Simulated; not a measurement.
# Decaying states in the gap of KTeH, part 2 of 2

Aim: relax a made-up compound, KTeH, and see how good a tunnel barrier it would be. It is built by putting Te for O in the KHO structure of space group Cmc2_1, with the volume rescaled by atomic radii. The parent structure comes from the Materials Project.

PBEsol DFT, plane waves, PAW files (the session's first sound run).

So far, gap on the k-mesh (eV): step 3 (band edges, PBEsol) 2.37; step 6 (PBEsol norm-conserving, cutoff 1120 eV) 2.36.

The structure was built from a prototype and need not be the compound's stable phase.

**7. Complex bands at another level, cutoff 1120 eV**

This step: PBEsol DFT, plane waves, norm-conserving files; complex bands by layer matching along the plane's normal.

The complex bands at that level, over its own gap, at (0, 0) and (0.5, 0).

File input.yaml:

```yaml
crystal:
  lattice:
    - [5.164387396, 0.0, 0.0]
    - [0.0, 4.894928569, 0.0]
    - [0.0, 2.447464285, 6.940576594]
  atoms:
    - { symbol: K, position: [0.258566515, 0.378101743, 0.243796514] }
    - { symbol: K, position: [0.758566515, 0.621898257, 0.756203486] }
    - { symbol: H, position: [0.0731517777, 0.0214320047, 0.9571359906] }
    - { symbol: H, position: [0.5731517777, 0.9785679953, 0.0428640094] }
    - { symbol: Te, position: [0.2628667073, 0.1231533044, 0.7536933912] }
    - { symbol: Te, position: [0.7628667073, 0.8768466956, 0.2463066088] }
kpoints:
  mp_grid: { grid: [6, 6, 6] }
scf:
  occupations: { method: fixed }
hamiltonian:
  xc: pbesol
  pseudopotentials: { kind: nc }
output:
  eigenvalues: true
  transmission:
    leads: [[0, 0]]
    kpoints: [[0.0, 0.0], [0.5, 0.0]]
    e_range: [-1.0, 3.36]
    de: 0.11
```

Run with:

```console
$ dft run input.yaml --threads 2 --pin off --max-ram 4096MiB --backend cpu --events-out ev --progress --plain --runs-dir out
```

Elapsed: 9.1 min, on 2 threads of Arm Neoverse V1, shared host; peak memory 3.3 GiB; 17 min of CPU time.

Numbers from this step:

```yaml
level_to_which_the_leads_are_filled: 1.180 eV from the Fermi level
decay_constant_at_the_filling_level_zone_centre: 0.2255 Å⁻¹
decay_constant_at_the_filling_level_slowest_listed_point: 0.2255 Å⁻¹
```

K parallel (0, 0); values up to 1.5 1/Å, a degenerate pair printed once or twice; energies at which all values exceed this have no row. Im kz of the slowest decaying states against energy, zero at the highest filled level on the SCF mesh:

```csv
energy (eV),decay 1 (Å⁻¹),decay 2 (Å⁻¹),decay 3 (Å⁻¹),decay 4 (Å⁻¹)
-1.00,0.316,0.535,0.768,0.831
-0.78,0.212,0.333,0.751,0.811
-0.56,0.734,0.790,1.00,1.12
-0.34,0.0755,0.106,0.716,0.768
-0.12,0.166,0.230,0.697,0.746
-0.01,0.184,0.258,0.687,0.734
0.10,0.186,0.198,0.278,0.677
0.32,0.216,0.303,0.303,0.656
0.54,0.227,0.316,0.364,0.633
0.76,0.231,0.320,0.401,0.609
0.98,0.231,0.317,0.425,0.583
1.20,0.225,0.309,0.440,0.556
1.31,0.221,0.303,0.445,0.541
1.53,0.208,0.287,0.451,0.509
1.75,0.189,0.266,0.453,0.473
1.97,0.161,0.239,0.434,0.451
2.19,0.113,0.205,0.387,0.426
2.41,0.162,0.331,0.379,0.438
2.63,0.101,0.258,0.324,0.427
2.85,0.126,0.256,0.413,0.692
3.07,0.0717,0.157,0.397,0.655
3.29,0.378,0.615,0.890,0.917
```

K parallel (0, 0). The Re kz of states that move upwards by energy, zero at the highest filled level on the SCF mesh:

```csv
energy (eV),channel 1 (Å⁻¹),channel 2 (Å⁻¹),channel 3 (Å⁻¹),channel 4 (Å⁻¹)
-1.00,-0.351,-,-,-
-0.78,-0.222,-,-,-
-0.67,-0.170,-,-,-
-0.45,-0.147,-,-,-
-0.34,-,-,-,-
-0.12,0.223,-,-,-
-0.01,0.391,-,-,-
0.21,-,-,-,-
0.32,-,-,-,-
0.54,-,-,-,-
0.76,-,-,-,-
0.87,-,-,-,-
1.09,-,-,-,-
1.20,-,-,-,-
1.42,-,-,-,-
1.53,-,-,-,-
1.75,-,-,-,-
1.97,-,-,-,-
2.08,-,-,-,-
2.30,-,-,-,-
2.41,0.0662,-,-,-
2.63,0.165,-,-,-
2.74,0.205,-,-,-
2.96,0.124,-,-,-
3.07,0.158,-,-,-
3.29,-0.176,0.153,0.197,0.316
```

K parallel (0.5, 0); values up to 1.5 1/Å, a degenerate pair printed once or twice; energies at which all values exceed this have no row. Table of Im kz of the slowest decaying states by energy, zero at the highest filled level on the SCF mesh:

```csv
energy (eV),decay 1 (Å⁻¹),decay 2 (Å⁻¹),decay 3 (Å⁻¹),decay 4 (Å⁻¹)
-1.00,0.695,1.16,-,-
-0.67,0.148,0.506,1.13,-
-0.34,0.230,0.512,1.11,-
-0.12,0.259,0.612,1.09,-
-0.01,0.270,0.639,1.08,-
0.21,0.285,0.676,1.06,1.48
0.54,0.298,0.705,1.04,1.45
0.87,0.300,0.719,0.970,1.05
1.20,0.294,0.724,0.893,1.06
1.42,0.285,0.724,0.851,1.06
1.75,0.263,0.718,0.793,1.06
2.08,0.230,0.708,0.735,1.05
2.41,0.177,0.677,0.695,1.04
2.63,0.119,0.637,0.684,1.03
2.96,0.574,0.664,1.02,1.14
3.29,0.507,0.641,1.01,1.09
```

At the listed wavevectors the last open channel is at -0.01 eV and the next at +2.41 eV on the grid. At +1.20 eV, the grid energy nearest the filling level (the middle of the gap on the SCF mesh), the slowest state at the listed wavevectors decays with κ = 0.226 Å⁻¹, its amplitude falling by e over 4.4 Å; the first such run, plane (010), gave 0.226 Å⁻¹.

**8. The same cell, other settings: output.transmission.temperature = 77.0**

This step: PBEsol DFT, plane waves, PAW files; complex bands by layer matching along the plane's normal; changed: output.transmission.temperature = 77.0.

This run repeats an earlier one, its twin (the complex run, plane (010)), with one setting changed (output.transmission.temperature; files written aside). It is meant to test how the leads' temperature enters. Where the input is shown as a difference, that is against the step before, not the twin.

input.yaml, as its differences from that of step 7:

```diff
@@ -18,3 +18,2 @@
   xc: pbesol
-  pseudopotentials: { kind: nc }
 output:
@@ -24,3 +23,4 @@
     kpoints: [[0.0, 0.0], [0.5, 0.0]]
-    e_range: [-1.0, 3.36]
+    e_range: [-1.0, 3.37]
     de: 0.11
+    temperature: 77.0
```

Elapsed: 37 s, on 2 threads; peak memory 0.76 GiB.

Numbers from this step:

- free energy: -16869.1485 eV
- Fermi energy: 3.774 eV
- gap on the k-mesh: 2.367 eV
- level to which the leads are filled: 1.183 eV from the Fermi level
- decay constant at the filling level, zone centre: 0.2261 Å⁻¹
- decay constant at the filling level, slowest listed point: 0.2261 Å⁻¹

K parallel (0, 0); values up to 1.5 1/Å, a degenerate pair printed once or twice; energies at which all values exceed this have no row. Im kz of the slowest decaying states against energy, zero at the highest filled level on the SCF mesh:

```csv
energy (eV),decay 1 (Å⁻¹),decay 2 (Å⁻¹),decay 3 (Å⁻¹),decay 4 (Å⁻¹)
-1.00,0.317,0.535,0.768,0.830
-0.78,0.212,0.333,0.751,0.810
-0.67,0.104,0.156,0.742,0.800
-0.45,0.0166,0.0435,0.725,0.779
-0.34,0.0753,0.106,0.716,0.768
-0.12,0.166,0.230,0.697,0.746
-0.01,0.184,0.258,0.687,0.734
0.21,0.209,0.257,0.293,0.666
0.32,0.217,0.303,0.303,0.655
0.54,0.227,0.316,0.363,0.633
0.76,0.232,0.320,0.400,0.609
0.87,0.232,0.319,0.414,0.596
1.09,0.229,0.314,0.433,0.569
1.20,0.226,0.309,0.439,0.555
1.42,0.216,0.296,0.448,0.525
1.53,0.209,0.288,0.451,0.508
1.75,0.190,0.266,0.453,0.473
1.97,0.162,0.239,0.433,0.451
2.08,0.143,0.223,0.411,0.447
2.30,0.0735,0.185,0.360,0.403
2.41,0.162,0.331,0.379,0.437
2.63,0.101,0.257,0.324,0.427
2.74,0.0452,0.205,0.292,0.420
2.96,0.0563,0.212,0.405,0.673
3.07,0.0723,0.155,0.397,0.654
3.29,0.378,0.614,0.890,0.916
```

K parallel (0, 0). Table of Re kz of states that move upwards by energy, zero at the highest filled level on the SCF mesh:

```csv
energy (eV),channel 1 (Å⁻¹),channel 2 (Å⁻¹),channel 3 (Å⁻¹),channel 4 (Å⁻¹)
-1.00,-0.352,-,-,-
-0.78,-0.223,-,-,-
-0.56,-0.275,-0.193,-0.113,-
-0.34,-,-,-,-
-0.12,0.223,-,-,-
-0.01,0.391,-,-,-
0.10,-,-,-,-
0.32,-,-,-,-
0.54,-,-,-,-
0.76,-,-,-,-
0.98,-,-,-,-
1.20,-,-,-,-
1.31,-,-,-,-
1.53,-,-,-,-
1.75,-,-,-,-
1.97,-,-,-,-
2.19,-,-,-,-
2.41,0.0616,-,-,-
2.63,0.163,-,-,-
2.85,0.0803,0.247,-,-
3.07,0.158,-,-,-
3.29,-0.170,0.159,0.198,0.314
```

K parallel (0.5, 0); values up to 1.5 1/Å, a degenerate pair printed once or twice; energies at which all values exceed this have no row. Im kz of the slowest decaying states against energy, zero at the highest filled level on the SCF mesh:

```csv
energy (eV),decay 1 (Å⁻¹),decay 2 (Å⁻¹),decay 3 (Å⁻¹),decay 4 (Å⁻¹)
-1.00,0.695,1.16,-,-
-0.78,0.0905,0.592,1.14,-
-0.67,0.149,0.505,1.13,-
-0.45,0.210,0.385,1.12,-
-0.34,0.231,0.513,1.11,-
-0.12,0.260,0.612,1.09,-
-0.01,0.270,0.639,1.08,-
0.21,0.285,0.675,1.06,1.48
0.32,0.291,0.688,1.05,1.47
0.54,0.298,0.705,1.04,1.45
0.76,0.301,0.716,1.02,1.42
0.87,0.300,0.719,0.968,1.05
1.09,0.297,0.723,0.914,1.06
1.20,0.294,0.724,0.892,1.06
1.42,0.285,0.723,0.851,1.06
1.53,0.279,0.722,0.831,1.06
1.75,0.264,0.718,0.792,1.06
1.97,0.243,0.712,0.754,1.06
2.08,0.231,0.708,0.735,1.05
2.30,0.199,0.696,0.700,1.04
2.41,0.178,0.676,0.695,1.04
2.63,0.120,0.636,0.683,1.03
2.74,0.0691,0.616,0.677,1.03
2.96,0.574,0.664,1.02,1.14
3.07,0.552,0.656,1.02,1.12
3.29,0.506,0.640,1.01,1.09
```

The temperature enters the conductance and not T(E) itself. No conductance was computed here for it to change.

**9. Results**

```yaml
band_gap: 2.37 eV
least_decay_constant_at_mid_gap_normal_to_010: 0.226 Å⁻¹
least_decay_constant_on_a_mesh_normal_to_010: 0.227 Å⁻¹
least_decay_constant_norm_conserving_files: 0.226 Å⁻¹
```

In words: With PBEsol, the slowest decay at the wavevectors tried is κ = 0.226 Å⁻¹, normal to (010). Through such a film the transmission near mid-gap falls as exp(−2κd), a factor of ten every 5.1 Å. A free electron under a barrier of half the gap would need a mass of 0.16 mₑ to decay at this rate. With norm-conserving files the gap goes from 2.37 to 2.36 eV and the decay constant, over the first 2 listed wavevectors, from 0.226 to 0.226 Å⁻¹. The compound is made up by substitution; its stability against other phases and against distortions of the cell's symmetry was not tested. A semilocal functional narrows gaps, while spin-orbit coupling, left out here, narrows them in compounds of heavy elements, so the error in κ can go either way.

[Logs are printed without paths, hosts, clocks, repeated set-up lines and the standing remarks that a program may print on its own settings, such as how far it seeks lower states.]

[Hosts, paths, dates, database ids (printed as entryN), source tags and the programs' standing remarks are cut or masked in the printed files.]

[New means built here by substitution; the compound itself may be known and measured.]
